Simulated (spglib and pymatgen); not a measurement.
A powder of Mg₅Pd₂ is hexagonal.

Simulated powder pattern, Co Kα, λ = 1.79026 Å (kinematic, ideal powder, no thermal factors, no anomalous dispersion; the 18 strongest lines at most, above 1 %, up to 2θ = 90°):

```csv
2θ (°),I/Imax (%)
13.74,49
18.68,13
25.35,58
27.69,20
30.52,100
44.09,74
45.31,72
48.02,73
48.97,26
52.06,16
52.86,29
58.29,14
65.72,12
76.88,14
79.16,13
81.92,15
82.49,14
84.92,10
```

What lattice and cell parameters give these lines?

Centring P, a = 8.6394 Å, b = 8.6394 Å, c = 8.1586 Å, α = 90.00°, β = 90.00°, γ = 120.00°. Lines: 13.74° (1 0 -1 0), 18.68° (1 0 -1 1), 25.35° (0002), 27.69° (2 0 -2 0), 30.52° (2 0 -2 1), 44.09° (3 0 -3 1), 45.31° (2 1 -3 2), 48.02° (2 0 -2 3), 48.97° (2 2 -4 0), 52.06° (0004), 52.86° (3 1 -4 1), 58.29° (3 0 -3 3), 65.72° (3 1 -4 3), 76.88° (3 3 -6 0), 79.16° (5 0 -5 2), 81.92° (3 0 -3 5), 82.49° (3 3 -6 2), 84.92° (5 1 -6 1). The structure behind the pattern has space group P6₃/mmc (No. 194); the lines alone need not fix it.

Coordinates from mp-2406 of the Materials Project (computed, not measured). Analysis: spglib and pymatgen, 0.01 Å.
